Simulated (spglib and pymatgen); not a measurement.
Space group P-3m1 (No. 164); a = 3.831 Å, b = 3.831 Å, c = 7.086 Å, α = 90.00°, β = 90.00°, γ = 120.00°

| atom | site | symmetry | x | y | z |
|---|---|---|---|---|---|
| Tm | 2d | 3m. | 0.3333 | 0.6667 | 0.3069 |
| Te | 1a | -3m. | 0.0000 | 0.0000 | 0.0000 |
| O | 2d | 3m. | 0.6667 | 0.3333 | 0.3813 |

### Question
List all atoms of the conventional cell.

### Answer
5 atoms, in fractional coordinates:

```csv
atom,x,y,z
Tm,0.3333,0.6667,0.3069
Tm,0.6667,0.3333,0.6931
Te,0.0000,0.0000,0.0000
O,0.3333,0.6667,0.6187
O,0.6667,0.3333,0.3813
```

Coordinates from mp-754827 of the Materials Project (computed, not measured). By spglib and pymatgen, symprec 0.01 Å.
